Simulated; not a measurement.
Habitual settings against a tight run: Ti3Pb (P1, 8 atoms in the cell)

Self-consistent single point.

```
Ti3Pb
1.0
    5.95498     0.00000     0.00000
   -2.97749     5.15716     0.00000
    0.00000     0.00000     4.80581
Ti Pb
6 2
Direct
  0.16348   0.31284   0.25417
  0.83457   0.68668   0.74136
  0.84545   0.16104   0.76623
  0.15650   0.82805   0.24152
  0.67792   0.84220   0.24214
  0.32058   0.16140   0.74017
  0.34100   0.67756   0.75223
  0.66051   0.33025   0.26219
```

Method of the run: PBEsol, PAW files made with PBE (plane waves).

Base settings: basis.ecutwfc = 420 eV; kpoints.mp_grid.grid = 4 4 4; kpoints.mp_grid.shift = 0.5 0.5 0.5; hamiltonian.xc = pbesol; hamiltonian.pseudopotentials = {kind: paw} (the program's default PAW files); scf.occupations.method = methfessel_paxton; scf.occupations.width = 0.1 eV.

Tight run (finer mesh or higher cutoff; not a proven limit): basis.ecutwfc: 420 eV → 590 eV; kpoints.mp_grid.grid: 4 4 4 → 6 6 6; scf.convergence.dr2_threshold: default (1e-07 eV) → 1e-09 eV. It gave Fermi level (on the code's own zero) 14.18 eV; pressure -2.80 GPa; largest force (vector length) 0.645 eV/Å.

Quick runs, as changes from the base:
- A: the base itself
- B: basis.ecutwfc: 420 eV → 210 eV; kpoints.mp_grid.grid: 4 4 4 → 2 2 2; scf.occupations.method: methfessel_paxton → cold; scf.occupations.width: 0.1 eV → 0.272 eV
- C: basis.ecutwfc: 420 eV → 250 eV; kpoints.mp_grid.grid: 4 4 4 → 1 1 1
- D: basis.ecutwfc: 420 eV → 210 eV
- E: basis.ecutwfc: 420 eV → 335 eV; kpoints.mp_grid.grid: 4 4 4 → 2 2 2; scf.convergence.dr2_threshold: default (1e-07 eV) → 0.001 eV

Energies are extrapolated to zero smearing width, which holds to low order in the width alone.

The count of work is k-points × plane waves × bands × iterations; it is no time. 

Pressures in the table are the program's without its Pulay estimate, at a fixed set of plane waves; the tight run's value above holds the estimate.

The starting cell comes from a database of computed structures (which also holds hypothetical and non-ambient phases and stackings), without a prior relaxation at this level. Its atoms were displaced at random from the sites of space group no. 194. Spin polarisation is off.

| run | energy less tight (meV/atom) | pressure less tight (GPa) | largest miss in a force vector (eV/Å) | count of work / tight |
|---|---|---|---|---|
| A | 0.3 | 0.00 | 0.097 | 0.16 |
| B | 2674.7 | -118.84 | 0.953 | 0.0069 |
| C | 433.0 | -33.01 | 3.003 | 0.0039 |
| D | 2617.0 | -117.91 | 0.687 | 0.055 |
| E | 32.8 | -0.36 | 0.329 | 0.0094 |

Among the runs at the tight run's level, the energy misses run from 0.3 to 2674.7 meV/atom.

Keys are those of the program.
